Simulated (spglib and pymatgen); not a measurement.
```cif
data_Ba2Ca2Cu3HgO8
_chemical_formula_sum 'Ba2 Ca2 Cu3 Hg1 O8'
_space_group_name_H-M_alt 'P4/mmm'
_space_group_IT_number 123
_space_group_name_Hall '-P 4 2'
_cell_length_a 3.89268
_cell_length_b 3.89268
_cell_length_c 16.24844
_cell_angle_alpha 90.000
_cell_angle_beta 90.000
_cell_angle_gamma 90.000
loop_
_atom_site_label
_atom_site_type_symbol
_atom_site_symmetry_multiplicity
_atom_site_Wyckoff_symbol
_atom_site_fract_x
_atom_site_fract_y
_atom_site_fract_z
_atom_site_occupancy
Ba1 Ba 2 h 0.50000 0.50000 0.18392 1
Ca1 Ca 2 h 0.50000 0.50000 0.40093 1
Cu1 Cu 2 g 0.00000 0.00000 0.30808 1
Cu2 Cu 1 b 0.00000 0.00000 0.50000 1
Hg1 Hg 1 a 0.00000 0.00000 0.00000 1
O1 O 2 e 0.00000 0.50000 0.50000 1
O2 O 2 g 0.00000 0.00000 0.12373 1
O3 O 4 i 0.00000 0.50000 0.30370 1
```

With the formal charges Ba +2, Ca +2, Cu +2, Hg +2, O -2, give the electrostatic site potentials and the Ewald energy per formula unit.

Ewald energy -333.51 eV per Ba2Ca2Cu3HgO8 (-32179 kJ/mol). Potentials: Ba (2h) -17.35 V, Ca (2h) -24.77 V, Cu (2g) -28.94 V, Cu (1b) -28.51 V, Hg (1a) -11.55 V, O (2e) 17.67 V, O (2g) 23.13 V, O (4i) 17.43 V (zero of potential: the cell average). This is the point-charge term alone, without repulsion, polarisation or covalency.

The structure is the DFT-relaxed one (GGA, GGA+U or r2SCAN) of Materials Project entry mp-22601. Worked out with spglib and pymatgen to 0.01 Å.
